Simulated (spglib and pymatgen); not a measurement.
RbCaBr3 structure problem

```
CELL_PARAMETERS angstrom
      9.69260     0.00000     0.00000
      0.00000     4.37790     0.00000
      0.00000     0.00000    16.09470
ATOMIC_POSITIONS crystal
  Rb 0.07053 0.25000 0.17816
  Rb 0.92947 0.75000 0.82184
  Rb 0.42947 0.75000 0.67816
  Rb 0.57053 0.25000 0.32184
  Ca 0.16964 0.75000 0.44454
  Ca 0.83036 0.25000 0.55546
  Ca 0.33036 0.25000 0.94454
  Ca 0.66964 0.75000 0.05546
  Br 0.33479 0.25000 0.50964
  Br 0.66521 0.75000 0.49036
  Br 0.16521 0.75000 0.00964
  Br 0.83479 0.25000 0.99036
  Br 0.01937 0.75000 0.60300
  Br 0.98063 0.25000 0.39700
  Br 0.48063 0.25000 0.10300
  Br 0.51937 0.75000 0.89700
  Br 0.29246 0.75000 0.28637
  Br 0.70754 0.25000 0.71363
  Br 0.20754 0.25000 0.78637
  Br 0.79246 0.75000 0.21363
```

Question: Convert this structure to an XYZ file.

Answer: 
```xyz
20
Lattice="9.6926 0.0000 0.0000 0.0000 4.3779 0.0000 0.0000 0.0000 16.0947" Properties=species:S:1:pos:R:3 pbc="T T T"
Rb     0.6836     1.0945     2.8674
Rb     9.0090     3.2834    13.2273
Rb     4.1627     3.2834    10.9148
Rb     5.5299     1.0945     5.1799
Ca     1.6443     3.2834     7.1547
Ca     8.0483     1.0945     8.9400
Ca     3.2020     1.0945    15.2021
Ca     6.4906     3.2834     0.8926
Br     3.2450     1.0945     8.2025
Br     6.4476     3.2834     7.8922
Br     1.6013     3.2834     0.1552
Br     8.0913     1.0945    15.9395
Br     0.1877     3.2834     9.7051
Br     9.5049     1.0945     6.3896
Br     4.6586     1.0945     1.6578
Br     5.0340     3.2834    14.4369
Br     2.8347     3.2834     4.6090
Br     6.8579     1.0945    11.4857
Br     2.0116     1.0945    12.6564
Br     7.6810     3.2834     3.4383
```

Coordinates from mp-998536 of the Materials Project (computed, not measured). Analysis: spglib and pymatgen, 0.01 Å.
